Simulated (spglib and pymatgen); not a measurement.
Total pair distribution g(r) of the ideal crystal, all pairs weighted alike, broadened by a Gaussian of σ = 0.08 Å:

(r (Å), g(r)): (2.3, 0.00); (2.4, 0.06); (2.5, 0.68); (2.6, 1.56); (2.7, 0.90); (2.8, 1.98); (2.9, 4.94); (3.0, 2.93); (3.1, 2.52); (3.2, 4.12); (3.3, 1.60); (3.4, 0.13); (3.5, 0.00); (3.6, 0.00); (3.7, 0.00); (3.8, 0.00); (3.9, 0.00); (4.0, 0.00); (4.1, 0.00); (4.2, 0.00); (4.3, 0.02); (4.4, 0.25); (4.5, 0.77); (4.6, 1.30); (4.7, 2.28); (4.8, 3.12); (4.9, 3.47); (5.0, 1.11); (5.1, 0.65); (5.2, 1.53); (5.3, 0.85); (5.4, 0.10); (5.5, 0.00); (5.6, 0.02); (5.7, 0.35); (5.8, 1.40); (5.9, 2.44); (6.0, 2.77)

Pick the candidate that matches the pair distribution.
(A) TaS2, P-3m1 (No. 164), a = b = 3.3829 Å, c = 6.1680 Å, α = β = 90.00°, γ = 120.00°
(B) Ta3Au, Pm-3n (No. 223), a = b = c = 5.2150 Å, α = β = γ = 90.00°
(C) TaC, Fm-3m (No. 225), a = b = c = 4.4678 Å, α = β = γ = 90.00°
(D) CsAu, Pm-3m (No. 221), a = b = c = 4.2828 Å, α = β = γ = 90.00°

B, Ta3Au, Pm-3n (No. 223), a = b = c = 5.2150 Å, α = β = γ = 90.00°

Other candidates: CsAu, DFT-relaxed, Materials Project mp-2667; TaC, DFT-relaxed, Materials Project mp-1086; TaS2, DFT-relaxed, Materials Project mp-1690.

The structure is the DFT-relaxed one (GGA, GGA+U or r2SCAN) of Materials Project entry mp-569249. (spglib and pymatgen; tolerance 0.01 Å.)
